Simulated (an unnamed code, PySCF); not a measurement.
C₄H₅BO₂, SMILES O=C1COB1C=C. Atoms are numbered in the order given.

```xyz
12

C     -0.5124     2.5394     0.0000
C      0.6082     1.7980     0.0000
B      0.4839     0.2704     0.0000
O      1.4537    -0.6947     0.0000
C      0.5516    -1.8283     0.0000
C     -0.6685    -0.8784     0.0000
O     -1.8483    -1.0796     0.0000
H     -1.5002     2.0647     0.0000
H     -0.4973     3.6348     0.0000
H      1.5846     2.2967     0.0000
H      0.6768    -2.4493    -0.9023
H      0.6768    -2.4493     0.9023
```
Charge 0, spin multiplicity 1.

Geometry: PBE0-D3(BJ)/def2-SVP. This is a generated structure with no PubChem entry under its InChIKey; it may be hypothetical. Other conformers were not sampled.

Two levels are set side by side: PBE-D3(BJ)/def2-SVP (unnamed code) and PBE0-D3(BJ)/def2-SVP (unnamed code). Each level has its own optimised geometry; the coordinates shown are those of the second. Frequencies come from the Hessian of PySCF at each geometry. Differences are taken from unrounded values.

```csv
quantity,PBE0-D3(BJ),PBE-D3(BJ),PBE-D3(BJ) minus PBE0-D3(BJ)
mean bond length (Å),1.296,1.307,0.011
bond C1–C2 (Å),1.344,1.355,0.011
bond C2–B3 (Å),1.533,1.536,0.003
bond B3–O4 (Å),1.368,1.383,0.014
bond B3–C6 (Å),1.627,1.632,0.005
bond O4–C5 (Å),1.449,1.469,0.021
bond C5–C6 (Å),1.546,1.563,0.016
bond C6–O7 (Å),1.197,1.210,0.013
bond C1–H8 (Å),1.096,1.104,0.008
bond C1–H9 (Å),1.095,1.104,0.008
bond C2–H10 (Å),1.096,1.105,0.009
bond C5–H11 (Å),1.103,1.111,0.009
bond C5–H12 (Å),1.103,1.111,0.009
highest harmonic wavenumber (cm⁻¹),3248,3153,-95
mean harmonic wavenumber (cm⁻¹),1287,1238,-49
zero-point energy (kcal/mol),55.20,53.10,-2.10
```

Exact exchange shortens and stiffens bonds; PBE has none. Differences between two approximate levels are no errors against the true value.
